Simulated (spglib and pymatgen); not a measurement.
Simulated powder pattern, Cu Kα1, λ = 1.54056 Å (kinematic, ideal powder, no thermal factors, no anomalous dispersion; the 14 strongest lines at most, above 1 %, up to 2θ = 90°):

| 2θ (°) | I/Imax (%) |
|---|---|
| 13.55 | 9.1 |
| 14.27 | 53 |
| 19.17 | 12 |
| 20.68 | 41 |
| 24.96 | 18 |
| 26.16 | 26 |
| 27.75 | 31 |
| 29.42 | 100 |
| 30.91 | 23 |
| 34.35 | 27 |
| 37.34 | 21 |
| 40.82 | 11 |
| 42.63 | 22 |
| 53.26 | 11 |

Question: Pick the candidate that matches the pattern.
(A) Ni3P2H16O16, C2/m (No. 12), a = 10.0154 Å, b = 13.1690 Å, c = 4.6521 Å, α = γ = 90.00°, β = 104.90°
(B) Zn2PHO5, Pnnm (No. 58), a = 8.2136 Å, b = 8.3960 Å, c = 6.0625 Å, α = β = γ = 90.00°
(C) ZnNi(PO3)4, C2/c (No. 15), a = 11.8681 Å, b = 8.3666 Å, c = 10.0172 Å, α = γ = 90.00°, β = 118.45°
(D) Fe4Ni3(PO4)6, P-1 (No. 2), a = 6.3802 Å, b = 8.0047 Å, c = 9.3278 Å, α = 104.49°, β = 108.50°, γ = 101.23°

Answer: C, ZnNi(PO3)4, C2/c (No. 15), a = 11.8681 Å, b = 8.3666 Å, c = 10.0172 Å, α = γ = 90.00°, β = 118.45°

Other candidates: Zn2PHO5, DFT-relaxed, Materials Project mp-24004; Fe4Ni3(PO4)6, DFT-relaxed, Materials Project mp-17258; Ni3P2H16O16, DFT-relaxed, Materials Project mp-1198584.

Structure: Materials Project mp-540948, relaxed with DFT. Worked out with spglib and pymatgen to 0.01 Å.
